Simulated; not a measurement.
**K3SBr (built on the sites of a database entry of K3BrO): following an unstable mode**

Wanted: the energy along a soft mode of K3SBr (built on the sites of a database entry of K3BrO) and the structure at the end.

Calculated with an electronic-structure code; DFT PBEsol, scalar-relativistic, plane waves, PAW.

This is a report of a sequence of runs, with most program output left out.

The structure was built from a prototype and need not be the compound's stable phase.

### Step 1. The structure

Symmetry: Pm-3m, No. 221, cubic system. Conventional cell: a = 5.901 Å, b = 5.901 Å, c = 5.901 Å, α = 90.00°, β = 90.00°, γ = 90.00°. K has 2 S at 2.95 Å and 4 Br at 4.17 Å and 8 K at 4.17 Å nearest. Nearest to Br lie 12 K at 4.17 Å. S has 6 K at 2.95 Å nearest. Farther neighbours and most contacts between anions are not listed.

### Step 2. Response at finite wavevector

The cell comes from relaxations at this level that are not shown. Stability and thermal properties need the whole zone. Linear response on a 2×2×2 q mesh gives force constants as far as a supercell of that size would, and the tensors from the zone-centre run are typed in so that the long-range dipole term is interpolated apart.

input.yaml reads:

```yaml
crystal:
  lattice:
    - [5.9008926545, 0.0, 0.0]
    - [0.0, 5.9008926545, 0.0]
    - [0.0, 0.0, 5.9008926545]
  atoms:
    - { symbol: K, position: [0.0, 0.0, 0.5] }
    - { symbol: K, position: [0.0, 0.5, 0.0] }
    - { symbol: K, position: [0.5, 0.0, 0.0] }
    - { symbol: Br, position: [0.5, 0.5, 0.5] }
    - { symbol: S, position: [0.0, 0.0, 0.0] }
kpoints:
  mp_grid: { grid: [4, 4, 4] }
hamiltonian:
  xc: pbesol
scf:
  occupations: { method: fixed }
output:
  eigenvalues: true
phonons:
  method: dfpt
  qmesh: [2, 2, 2]
  temperatures: { t_max: 1000, t_step: 50 }
  qpath:
    path:
      - [[0.0, 0.0, 0.0], [0.0, 0.5, 0.0], [0.5, 0.5, 0.0], [0.0, 0.0, 0.0], [0.5, 0.5, 0.5], [0.0, 0.5, 0.0]]
      - [[0.5, 0.5, 0.5], [0.5, 0.5, 0.0]]
    npoints: 10
  non_analytic_term:
    high_frequency_dielectric_tensor: [[2.7269, 0.0, 0.0], [0.0, 2.7269, 0.0], [0.0, 0.0, 2.7269]]
    born_effective_charges:
      - { species: K, tensor: [[1.0038, 0.0, 0.0], [0.0, 1.0038, 0.0], [0.0, 0.0, 1.277]] }
      - { species: K, tensor: [[1.0038, 0.0, 0.0], [0.0, 1.277, 0.0], [0.0, 0.0, 1.0038]] }
      - { species: K, tensor: [[1.277, 0.0, 0.0], [0.0, 1.0038, 0.0], [0.0, 0.0, 1.0038]] }
      - { species: Br, tensor: [[-1.3179, 0.0, 0.0], [0.0, -1.3179, 0.0], [0.0, 0.0, -1.3179]] }
      - { species: S, tensor: [[-1.9668, 0.0, 0.0], [0.0, -1.9668, 0.0], [0.0, 0.0, -1.9668]] }
    source: "zone-centre run at this cell"
```

On the command line:

```
$ dft run input.yaml --threads 8 --pin off --max-ram 14336MiB --backend cpu --events-out ev --progress --plain --runs-dir out
```

Run time: 40 s. Hardware: 8 threads of Arm Neoverse V2, shared host; peak memory 1 GiB; 4.8 min of CPU time.

This step gave:

| Property | Result |
| --- | --- |
| gap on the k-mesh | 1.707 eV |
| volume per atom | 41.09 Å³ |
| sum-rule residual before enforcement | 9.32e-5 eV/Å² |
| lowest frequency on the path | -59.21 cm⁻¹ |
| point group | m-3m |
| highest frequency on the path or at a solved wavevector | 269.6 cm⁻¹ |
| highest optical mode at the zone centre (no LO-TO term) | 241.9 cm⁻¹ |
| lowest optical zone-centre mode | -50.9 cm⁻¹ |
| lowest mode on the q mesh (acoustic modes at Γ apart) | -59.21 cm⁻¹ |

Frequencies (cm⁻¹) solved at each irreducible wavevector; negative means imaginary. Frequencies by wavevector, by row:

```
q in reciprocal lattice units  star  mode 1  mode 2  mode 3  mode 4  mode 13  mode 14  mode 15
                        0 0 0     1   -50.9   -50.9   -50.9   -32.4    241.9    241.9    241.9
                     0 0 -0.5     3   -46.1   -46.1   -31.2   -31.2    216.9    242.1    242.1
                  0 -0.5 -0.5     3   -58.9   -52.5   -52.5   -24.5    206.1    206.1    242.3
               -0.5 -0.5 -0.5     1   -59.2   -59.2   -59.2   -49.9    205.9    205.9    211.1
```

Interpolated from a 2×2×2 q mesh, with the LO-TO term (at Γ the limit along the path; where Γ stands inside the path, tables give the limit on arrival). The phonon branches at the labelled points (cm⁻¹):

```
    point  branch 1  branch 2  branch 3  branch 4  branch 12  branch 13  branch 14  branch 15
        Γ       -51       -51       -32       -32        101        242        242        270
  halfway       -49       -49       -30       -30        135        242        242        254
        X       -46       -46       -31       -31        193        217        242        242
  halfway       -55       -43       -43       -40        188        211        237        242
        M       -59       -52       -52       -24        205        206        206        242
  halfway       -54       -45       -43       -31        136        228        242        252
        Γ       -51       -51       -32       -32        101        242        242        270
  halfway       -51       -51       -49       -35        138        228        228        252
        R       -59       -59       -59       -50        206        206        206        211
  halfway       -54       -52       -44       -44        186        208        229        242
        X       -46       -46       -31       -31        193        217        242        242
jump to R       -59       -59       -59       -50        206        206        206        211
  halfway       -59       -54       -54       -44        199        206        206        236
        M       -59       -52       -52       -24        205        206        206        242
```

Symmetry leaves 4 wavevectors to solve. The lowest mode among them, the acoustic zeros apart, lies at q = (-0.5, -0.5, -0.5) and is imaginary, 59.2i cm⁻¹, so the energy falls along it.

### Step 3. The mode frozen in, largest atomic shift 0 Å

The mode followed lies at q = (-0.5, -0.5, -0.5) with frequency 59.2i cm⁻¹ and is 3-fold degenerate, the softest among the wavevectors solved. At small amplitude the distorted cell has space group no. 74 by a symmetry search on the positions. The undistorted cell that holds it gives the zero of energy on the same k mesh.

System of this step: K3SBr (built on the sites of a database entry of K3BrO). The structure is cubic, space group Pm-3m (No. 221). Conventional cell: a = 5.901 Å, b = 5.901 Å, c = 5.901 Å, α = 90.00°, β = 90.00°, γ = 90.00°. Nearest to K lie 2 S at 2.95 Å and 8 K at 4.17 Å and 4 Br at 4.17 Å. Nearest to Br lie 12 K at 4.17 Å. Nearest to S lie 6 K at 2.95 Å. Farther neighbours and most contacts between anions are not listed.

input.yaml reads:

```yaml
crystal:
  lattice:
    - [5.9008926545, 5.9008926545, 0.0]
    - [5.9008926545, 0.0, 5.9008926545]
    - [5.9008926545, 0.0, -5.9008926545]
  atoms:
    - { symbol: K, position: [0.0, 0.25, 0.75] }
    - { symbol: K, position: [0.0, 0.75, 0.25] }
    - { symbol: K, position: [0.5, 0.75, 0.75] }
    - { symbol: K, position: [0.5, 0.25, 0.25] }
    - { symbol: K, position: [0.0, 0.75, 0.75] }
    - { symbol: K, position: [0.0, 0.25, 0.25] }
    - { symbol: Br, position: [0.5, 0.25, 0.75] }
    - { symbol: Br, position: [0.5, 0.75, 0.25] }
    - { symbol: S, position: [0.0, 0.5, 0.5] }
    - { symbol: S, position: [0.0, 0.0, 0.0] }
kpoints:
  mp_grid: { grid: [4, 4, 4] }
hamiltonian:
  xc: pbesol
scf:
  occupations: { method: gaussian, width: 0.02 }
output:
  forces: true
  stress: true
  eigenvalues: true
```

Elapsed: 1.4 s, on 8 threads; peak memory 1.1 GiB; 9.1 s of CPU time.

This step gave:

| Item | Value |
| --- | --- |
| pressure | 0.006159 GPa |
| gap on the k-mesh | 1.708 eV |
| energy from the undistorted cell | 0 meV/atom |

At this level the gap is 1.71 eV on the k-mesh of the self-consistent run, which can miss the band edges.

### Step 4. The mode frozen in, largest atomic shift 0.6 Å

The atoms are moved along the unstable eigenvector, the largest shift by 0.6 Å, with the cell fixed.

input.yaml reads:

```yaml
crystal:
  lattice:
    - [5.9008926545, 5.9008926545, 0.0]
    - [5.9008926545, 0.0, 5.9008926545]
    - [5.9008926545, 0.0, -5.9008926545]
  atoms:
    - { symbol: K, position: [-0.0718982862, 0.3218982862, 0.8218982862] }
    - { symbol: K, position: [0.0718982862, 0.6781017138, 0.1781017138] }
    - { symbol: K, position: [0.5, 0.7859491431, 0.7140508569] }
    - { symbol: K, position: [0.5, 0.2140508569, 0.2859491431] }
    - { symbol: K, position: [0.0, 0.7859491431, 0.7140508569] }
    - { symbol: K, position: [0.0, 0.2140508569, 0.2859491431] }
    - { symbol: Br, position: [0.5, 0.25, 0.75] }
    - { symbol: Br, position: [0.5, 0.75, 0.25] }
    - { symbol: S, position: [0.0, 0.5, 0.5] }
    - { symbol: S, position: [0.0, 0.0, 0.0] }
kpoints:
  mp_grid: { grid: [4, 4, 4] }
hamiltonian:
  xc: pbesol
scf:
  occupations: { method: gaussian, width: 0.02 }
output:
  forces: true
  stress: true
  eigenvalues: true
```

It took 2.6 s on 8 threads; peak memory 1.3 GiB.

Numbers from this step:

```
pressure                         : -0.3700 GPa
gap on the k-mesh                : 1.732 eV
energy from the undistorted cell : -30.10 meV/atom
```

The energy, extrapolated to zero smearing, is -30.10 meV/atom against the undistorted cell.

The run ends at a pressure of -0.37 GPa, with forces up to 0.18 eV/Å.

### Step 5. Energy along the mode, all amplitudes (two of the runs are shown above)

An imaginary frequency means negative curvature, so the energy should fall and then rise again as anharmonic terms take over.

This step gave:

```
depth at the lowest point sampled  : 30.10 meV/atom
largest atomic shift at that point : 0.6 Å
```

Energy from the parent against largest atomic shift:

```
largest atomic shift (Å)  energy from the parent (meV/atom)
                   0.000                                  0
                   0.040                             -0.161
                   0.080                             -0.643
                   0.140                              -1.96
                   0.220                              -4.76
                   0.320                              -9.81
                   0.450                              -18.4
                   0.600                              -30.1
```

Displacement at unit largest shift by atom:

```
atom   x (Å)   y (Å)   z (Å)   size
  K1   0.707  -0.707   0.000  1.000
  K2  -0.707   0.707   0.000  1.000
  K3   0.000   0.000   0.707  0.707
  K4   0.000   0.000  -0.707  0.707
  K5   0.000   0.000   0.707  0.707
  K6   0.000   0.000  -0.707  0.707
 Br7   0.000   0.000   0.000  0.000
 Br8   0.000   0.000   0.000  0.000
  S9   0.000   0.000   0.000  0.000
 S10   0.000   0.000   0.000  0.000
```

The lowest of the steps tried is the last one, at 0.6 Å, 30.1 meV/atom below the parent; the bottom of the well need not coincide with a step.

### Step 6. Relaxation from the frozen mode

Starting from the lowest point found, all atoms and the cell are let go, so that strain and other modes of the same symmetry can join in.

input.yaml: that of step 4 with these lines changed.

```diff
@@ -21,3 +21,3 @@
 scf:
-  occupations: { method: gaussian, width: 0.02 }
+  occupations: { method: fixed }
 output:
@@ -26 +26,6 @@
   eigenvalues: true
+relax:
+  adjacent_minimum: "off"
+  f_tol: 0.002
+  max_steps: 120
+  cell: { stress_tol: 0.03 }
```

Run time: 28 s. Hardware: 8 threads; peak memory 1.4 GiB.

Step by step:

```
step  energy less that of the first step (eV)  largest force component (eV/Å)  pressure (GPa)  volume (Å³)
   1                                   0.0000                          0.1571           -0.37       410.94
   2                                  -0.0843                          0.1641           -0.35       406.67
   3                                  -0.2690                          0.1455           -0.30       396.64
   4                                  -0.4221                          0.1119           -0.17       385.03
   5                                  -0.4245                          0.1343            0.34       373.26
   6                                  -0.4553                          0.0477            0.07       381.25
   7                                  -0.4554                          0.0477            0.00       382.61
   8                                  -0.4607                          0.0024           -0.01       382.82
   9                                  -0.4608                          0.0008            0.00       382.66
 10*                                  -0.4602                          0.0008            0.00       382.66
```

Relaxation steps marked * repeat the geometry before them on a plane-wave basis chosen anew for their cell, so energy and pressure can jump there.

Forces are held to the 8 operations that the run works with; a distortion that breaks them can't arise in this run.

```
conventional cell, symmetrised  before   after  change
                         a (Å)   8.345   8.232  -1.4 %
                         b (Å)  11.802  11.479  -2.7 %
                         c (Å)   8.345   8.098  -3.0 %
              volume (Å³/atom)   41.09   38.27  -6.9 %
```

The atoms that moved most (Å, as changes of fractional coordinates times the final cell):

```
atom      dx      dy      dz  length
  K1   0.353  -0.353   0.000   0.499
  K2  -0.353   0.353   0.000   0.499
  K4   0.000   0.000  -0.461   0.461
  K5   0.000   0.000   0.461   0.461
  K6   0.000   0.000  -0.461   0.461
  K3   0.000   0.000   0.461   0.461
 Br7  -0.206   0.206   0.000   0.292
 Br8   0.206  -0.206   0.000   0.292
```

The relaxed structure:

```
K Br S
1.0
     5.82118    5.82118    0.00000
     5.77380    0.04739    5.73964
     5.77380    0.04739   -5.73964
K Br S
6 2 2
Direct
  0.86654 0.38346 0.88346
  0.13346 0.61654 0.11654
  0.50000 0.82612 0.67388
  0.50000 0.17388 0.32612
  0.00000 0.82612 0.67388
  0.00000 0.17388 0.32612
  0.53601 0.21399 0.71399
  0.46399 0.78601 0.28601
  0.00000 0.50000 0.50000
  0.00000 0.00000 0.00000
```

Numbers from this step:

| Property | Result |
| --- | --- |
| pressure | 0.001847 GPa |
| gap on the k-mesh | 1.794 eV |
| volume per atom | 38.27 Å³ |

The distorted start has space group Imma; the relaxation ends in Imma.

### Step 7. What came out

```
unstable mode of the parent                                                      : q = (-0.5, -0.5, -0.5), 59i cm⁻¹
depth at the lowest point sampled                                                : 30.1 meV/atom
largest atomic shift at that point                                               : 0.6 Å
space group reached (within 0.01 Å)                                              : Imma
energy gained over the parent (first relaxation, on the mesh of the frozen mode) : 76.1 meV/atom
volume per atom, phase reached                                                   : 38.3 Å³
gap on the k-mesh, phase reached                                                 : 1.79 eV
```

**Reading.** Along this mode the structure falls into Imma, 76.1 meV/atom below the parent. At the parent's cell the well is 30.10 meV/atom deep on the steps tried, with its lowest point at a shift of 0.6 Å. That is the last step tried, so the steps alone don't bracket the bottom of the well. Relaxing atoms and cell changes the gain by +46.02 meV/atom against the lowest step (energies at zero smearing). Most of the total comes from this relaxation. The modes of the phase reached were not computed on this path. Of the 4 patterns followed to their end from this parent, this one reaches the lowest energy. Each path keeps the symmetry of its pattern, so a lower phase may lie along a pattern not tried. The starting cell was built on a prototype and not taken from a measurement, so the phase need not exist.

[Logs are printed without paths, hosts, clocks, repeated set-up lines and the standing remarks that a program may print on its own settings, such as how far it seeks lower states.]

[Hosts, paths, dates, database ids (printed as entryN), source tags and the programs' standing remarks are cut or masked in the printed files.]
